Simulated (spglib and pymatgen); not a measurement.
Space group Pmma (No. 51); a = 7.949 Å, b = 3.971 Å, c = 7.704 Å, α = β = γ = 90.00°

| atom | site | symmetry | x | y | z |
|---|---|---|---|---|---|
| Ba | 2a | .2/m. | 0.0000 | 0.0000 | 0.0000 |
| Y | 2c | .2/m. | 0.0000 | 0.0000 | 0.5000 |
| Fe | 2f | mm2 | 0.2500 | 0.5000 | 0.7207 |
| Fe | 2f | mm2 | 0.2500 | 0.5000 | 0.2597 |
| O | 4j | .m. | 0.0059 | 0.5000 | 0.3149 |
| O | 2e | mm2 | 0.2500 | 0.0000 | 0.3106 |
| O | 2f | mm2 | 0.2500 | 0.5000 | 0.0109 |
| O | 2e | mm2 | 0.2500 | 0.0000 | 0.6780 |

In the conventional cell, repeated periodically, the Fe atom at (0.2500, 0.5000, 0.2597) of the first cell is removed; no atom relaxes.

Question: What space group results, and how do the sites split?

Answer: Orthorhombic, point group mm2 (order 4, from 8), Pearson symbol oP17. (No energy is implied.) Sites in one of the equivalent settings:

Space group Pmm2 (No. 25); a = 3.971 Å, b = 7.949 Å, c = 7.704 Å, α = 90.00°, β = 90.00°, γ = 90.00°

| atom | site | symmetry | x | y | z |
|---|---|---|---|---|---|
| Ba | 2g | m.. | 0.0000 | 0.2500 | 0.0000 |
| Y | 2g | m.. | 0.0000 | 0.2500 | 0.5000 |
| Fe | 1d | mm2 | 0.5000 | 0.5000 | 0.7207 |
| Fe | 1c | mm2 | 0.5000 | 0.0000 | 0.2793 |
| Fe | 1d | mm2 | 0.5000 | 0.5000 | 0.2597 |
| O | 2h | m.. | 0.5000 | 0.2441 | 0.6851 |
| O | 2h | m.. | 0.5000 | 0.2559 | 0.3149 |
| O | 1b | mm2 | 0.0000 | 0.5000 | 0.3106 |
| O | 1a | mm2 | 0.0000 | 0.0000 | 0.6894 |
| O | 1c | mm2 | 0.5000 | 0.0000 | 0.9891 |
| O | 1d | mm2 | 0.5000 | 0.5000 | 0.0109 |
| O | 1b | mm2 | 0.0000 | 0.5000 | 0.6780 |
| O | 1a | mm2 | 0.0000 | 0.0000 | 0.3220 |

The structure is the DFT-relaxed one (GGA, GGA+U or r2SCAN) of Materials Project entry mp-542205. Worked out with spglib and pymatgen to 0.01 Å.
